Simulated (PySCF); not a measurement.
Gas-phase reaction: InCl3.NH3 + 2 H → InH2Cl + NH + 2 HCl

Computed with PySCF and rigid-rotor harmonic-oscillator thermochemistry at 1 bar. † marks an energy on the PBE0/def2-TZVP geometry and frequencies. MP2 freezes the core. Open shells (unrestricted): H (multiplicity 2), NH (multiplicity 3); the rest are closed-shell singlets. In: scalar-relativistic def2 core potential, no spin-orbit coupling. Adducts (InCl3.NH3) have no counterpoise correction, and HF, PBE, BLYP, B3LYP and PBE0 lack dispersion. InCl3.NH3, InH2Cl: computed as isolated molecules; such fragments, hydroxides, amides, oligomers or adducts are transient or little studied in the gas. MP2 isn't extrapolated to the basis-set limit; its ΔH°(298 K) is 333.4 kJ in def2-SVP and 317.6 kJ in def2-TZVPP. The harmonic model lacks anharmonicity and excited electronic states, which grow with temperature; levels with a mode under 35 cm⁻¹ are left out. Soft modes under 120 cm⁻¹ make the harmonic entropy rough for InCl3.NH3.

ΔH° and ΔS° at 298 K: M06-2X/def2-TZVP† 308 kJ, 193 J/K; MP2/def2-SVP† 333 kJ, 193 J/K; MP2/def2-TZVPP† 318 kJ, 193 J/K; PBE/def2-TZVP† 272 kJ, 193 J/K.

Task: With the heat capacities included, give log10 K (1 bar) at 500, 800, 1200, 2000, 2500 K from M06-2X/def2-TZVP†, MP2/def2-SVP†, MP2/def2-TZVPP†, PBE/def2-TZVP†.

Result: 
```json
[
 {"T (K)": "500", "M06-2X/def2-TZVP†": "-22.2", "MP2/def2-SVP†": "-24.9", "MP2/def2-TZVPP†": "-23.2", "PBE/def2-TZVP†": "-18.5"},
 {"T (K)": "800", "M06-2X/def2-TZVP†": "-10.4", "MP2/def2-SVP†": "-12.1", "MP2/def2-TZVPP†": "-11.1", "PBE/def2-TZVP†": "-8.1"},
 {"T (K)": "1200", "M06-2X/def2-TZVP†": "-4.1", "MP2/def2-SVP†": "-5.2", "MP2/def2-TZVPP†": "-4.5", "PBE/def2-TZVP†": "-2.5"},
 {"T (K)": "2000", "M06-2X/def2-TZVP†": "0.8", "MP2/def2-SVP†": "0.1", "MP2/def2-TZVPP†": "0.5", "PBE/def2-TZVP†": "1.7"},
 {"T (K)": "2500", "M06-2X/def2-TZVP†": "2.1", "MP2/def2-SVP†": "1.6", "MP2/def2-TZVPP†": "1.9", "PBE/def2-TZVP†": "2.9"}
]
```
